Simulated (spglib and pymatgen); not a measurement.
NiP₃W₂: a form to analyse

```cif
data_Ni4P12W8
_chemical_formula_sum 'Ni4 P12 W8'
_space_group_name_H-M_alt 'C2/m'
_space_group_IT_number 12
_space_group_name_Hall '-C 2y'
_cell_length_a 12.67283
_cell_length_b 3.25647
_cell_length_c 8.53994
_cell_angle_alpha 90.000
_cell_angle_beta 105.033
_cell_angle_gamma 90.000
loop_
_atom_site_label
_atom_site_type_symbol
_atom_site_symmetry_multiplicity
_atom_site_Wyckoff_symbol
_atom_site_fract_x
_atom_site_fract_y
_atom_site_fract_z
_atom_site_occupancy
Ni1 Ni 2 c 0.50000 0.50000 0.50000 1
Ni2 Ni 2 b 0.00000 0.50000 0.00000 1
P1 P 4 i 0.37402 0.00000 0.43482 1
P2 P 4 i 0.18053 0.50000 0.15467 1
P3 P 4 i 0.01876 0.00000 0.80682 1
W1 W 4 i 0.17449 0.00000 0.37494 1
W2 W 4 i 0.32327 0.00000 0.13190 1
```

Compute the powder pattern for Cu Kα radiation (λ = 1.54184 Å).

Simulated powder pattern, Cu Kα, λ = 1.54184 Å (kinematic, ideal powder, no thermal factors, no anomalous dispersion; the 30 strongest lines at most, above 1 %, up to 2θ = 90°):

```tsv
2θ (°)	I/Imax (%)	hkl
14.47	41	(200)
22.66	28	(-2 0 2)
29.08	41	(202)
31.09	100	(111)
31.57	40	(-4 0 2)
35.18	12	(-3 1 1)
38.68	21	(311)
41.04	14	(402)
42.18	26	(-1 1 3)
42.48	18	(-2 0 4)
43.91	14	(004)
44.41	29	(600)
44.42	46	(-3 1 3)
45.22	8.2	(113)
45.36	55	(-5 1 1)
52.82	24	(313)
54.45	7.1	(-6 0 4)
56.52	18	(020)
63.85	9.2	(513)
63.97	7.4	(711)
64.81	9.0	(222)
65.63	11	(115)+(-2 0 6)
65.92	7.5	(-8 0 4)
66.08	7.7	(-5 1 5)
66.19	10	(-4 2 2)
73.19	7.4	(-2 2 4)
74.21	6.6	(024)
74.57	15	(620)+(206)
75.35	9.8	(-9 1 3)
86.19	8.3	(-1 1 7)
```

Coordinates from mp-29618 of the Materials Project (computed, not measured). Worked out with spglib and pymatgen to 0.01 Å.
